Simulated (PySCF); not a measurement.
Gas-phase reaction: GeBr₂ + 4 Cl ⇌ GeCl₂ + 2 BrCl

Computed with PySCF and rigid-rotor harmonic-oscillator thermochemistry at 1 bar. † marks an energy on the PBE0/def2-TZVP geometry and frequencies; other levels use their own. MP2 freezes the core. 6-31G* has spherical d functions here. Open shells (unrestricted): Cl (multiplicity 2); the rest are closed-shell singlets. Spin-orbit splitting is ignored; it lowers the true energy and changes the entropy of Cl. B3LYP is the form with VWN-RPA correlation. Br, Ge: all electrons, no relativistic terms. MP2 isn't extrapolated to the basis-set limit.

HF/6-31G* gives ΔH°(298 K) = -166 kJ.

**Question.** What do B3LYP/def2-TZVP†, MP2/def2-TZVPP†, ωB97X-V/def2-TZVP† give?

**Answer.** B3LYP/def2-TZVP†: -526 kJ; MP2/def2-TZVPP†: -548 kJ; ωB97X-V/def2-TZVP†: -557 kJ. For scale, ΔH°(298 K) is -166 kJ at this level, -572 kJ at ωB97M-V/def2-TZVP†, and runs from -749 to -166 kJ over the 20 levels computed († marks an energy on the PBE0/def2-TZVP geometry).
